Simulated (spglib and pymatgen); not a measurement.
CsYbI3: a form to analyse

```cif
data_Cs4I12Yb4
_chemical_formula_sum 'Cs4 Yb4 I12'
_space_group_name_H-M_alt 'Pnma'
_space_group_IT_number 62
_space_group_name_Hall '-P 2ac 2n'
_cell_length_a 8.78459
_cell_length_b 12.39947
_cell_length_c 8.57107
_cell_angle_alpha 90.000
_cell_angle_beta 90.000
_cell_angle_gamma 90.000
loop_
_atom_site_label
_atom_site_type_symbol
_atom_site_symmetry_multiplicity
_atom_site_Wyckoff_symbol
_atom_site_fract_x
_atom_site_fract_y
_atom_site_fract_z
_atom_site_occupancy
Cs1 Cs 4 c 0.45011 0.25000 0.02032 1
Yb1 Yb 4 a 0.00000 0.00000 0.00000 1
I1 I 4 c 0.00274 0.25000 0.94436 1
I2 I 8 d 0.20713 0.02749 0.29474 1
```

Task: Compute the powder pattern for Mo Kα radiation (λ = 0.71073 Å).

Result: Simulated powder pattern, Mo Kα, λ = 0.71073 Å (kinematic, ideal powder, no thermal factors, no anomalous dispersion; the 30 strongest lines at most, above 1 %, up to 2θ = 45°):

```json
[
 {"2θ (°)": "6.57", "d (Å)": "6.200", "I/Imax (%)": "19", "hkl": "(020)"},
 {"2θ (°)": "6.64", "d (Å)": "6.135", "I/Imax (%)": "35", "hkl": "(101)"},
 {"2θ (°)": "9.28", "d (Å)": "4.392", "I/Imax (%)": "13", "hkl": "(200)"},
 {"2θ (°)": "9.35", "d (Å)": "4.361", "I/Imax (%)": "38", "hkl": "(121)"},
 {"2θ (°)": "9.51", "d (Å)": "4.286", "I/Imax (%)": "12", "hkl": "(002)"},
 {"2θ (°)": "10.95", "d (Å)": "3.723", "I/Imax (%)": "11", "hkl": "(031)"},
 {"2θ (°)": "11.09", "d (Å)": "3.678", "I/Imax (%)": "14", "hkl": "(112)"},
 {"2θ (°)": "11.38", "d (Å)": "3.584", "I/Imax (%)": "33", "hkl": "(220)"},
 {"2θ (°)": "11.57", "d (Å)": "3.525", "I/Imax (%)": "29", "hkl": "(022)"},
 {"2θ (°)": "12.34", "d (Å)": "3.307", "I/Imax (%)": "13", "hkl": "(221)"},
 {"2θ (°)": "12.47", "d (Å)": "3.272", "I/Imax (%)": "13", "hkl": "(122)"},
 {"2θ (°)": "13.17", "d (Å)": "3.100", "I/Imax (%)": "65", "hkl": "(040)"},
 {"2θ (°)": "13.31", "d (Å)": "3.067", "I/Imax (%)": "100", "hkl": "(202)"},
 {"2θ (°)": "14.74", "d (Å)": "2.771", "I/Imax (%)": "18", "hkl": "(301)"},
 {"2θ (°)": "14.76", "d (Å)": "2.767", "I/Imax (%)": "12", "hkl": "(141)"},
 {"2θ (°)": "14.85", "d (Å)": "2.749", "I/Imax (%)": "11", "hkl": "(222)"},
 {"2θ (°)": "16.13", "d (Å)": "2.533", "I/Imax (%)": "11", "hkl": "(240)"},
 {"2θ (°)": "16.15", "d (Å)": "2.530", "I/Imax (%)": "13", "hkl": "(321)"},
 {"2θ (°)": "16.27", "d (Å)": "2.512", "I/Imax (%)": "11", "hkl": "(042)"},
 {"2θ (°)": "16.42", "d (Å)": "2.488", "I/Imax (%)": "29", "hkl": "(123)"},
 {"2θ (°)": "18.62", "d (Å)": "2.196", "I/Imax (%)": "14", "hkl": "(400)"},
 {"2θ (°)": "18.76", "d (Å)": "2.180", "I/Imax (%)": "71", "hkl": "(242)"},
 {"2θ (°)": "19.09", "d (Å)": "2.143", "I/Imax (%)": "11", "hkl": "(004)"},
 {"2θ (°)": "19.81", "d (Å)": "2.066", "I/Imax (%)": "15", "hkl": "(341)"},
 {"2θ (°)": "22.88", "d (Å)": "1.792", "I/Imax (%)": "15", "hkl": "(440)"},
 {"2θ (°)": "23.26", "d (Å)": "1.763", "I/Imax (%)": "11", "hkl": "(044)"},
 {"2θ (°)": "28.60", "d (Å)": "1.439", "I/Imax (%)": "15", "hkl": "(325)"},
 {"2θ (°)": "29.77", "d (Å)": "1.383", "I/Imax (%)": "12", "hkl": "(282)"},
 {"2θ (°)": "29.96", "d (Å)": "1.375", "I/Imax (%)": "9.6", "hkl": "(444)+(126)"},
 {"2θ (°)": "30.58", "d (Å)": "1.348", "I/Imax (%)": "9.4", "hkl": "(543)"}
]
```

The structure is the DFT-relaxed one (GGA, GGA+U or r2SCAN) of Materials Project entry mp-1185576. Analysis: spglib and pymatgen, 0.01 Å.
